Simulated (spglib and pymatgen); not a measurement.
NdTlTe$_{2}$ structure problem

The cell below is in an arbitrary setting: basis, origin, orientation and order of atoms are not standard.

```xyz
4
Lattice="-4.0192 7.3508 1.5874 15.9837 -18.3002 1.0222 -0.6610 -0.8263 -4.4570" Properties=species:S:1:pos:R:3 pbc="T T T"
Nd    15.0572   -18.4961    -2.5911
Te    10.9093   -13.7470    -2.8563
Te     3.2214    -4.9450    -3.3480
Tl     7.0654    -9.3460    -3.1022
```

**Question.** Determine the space group and list the independent atoms.

**Answer.** Trigonal, point group -3m, Pearson symbol hR4; the primitive cell holds 4 atoms. Sites, in one of the equivalent choices of origin:

Space group R-3m, hexagonal axes (No. 166); a = 4.5809 Å, b = 4.5809 Å, c = 24.3192 Å, α = 90.00°, β = 90.00°, γ = 120.00°

| atom | site | symmetry | x | y | z |
|---|---|---|---|---|---|
| Nd | 3a | -3m | 0.0000 | 0.0000 | 0.0000 |
| Tl | 3b | -3m | 0.0000 | 0.0000 | 0.5000 |
| Te | 6c | 3m | 0.0000 | 0.0000 | 0.2595 |

Structure: Materials Project mp-999319, relaxed with DFT. By spglib and pymatgen, symprec 0.01 Å.
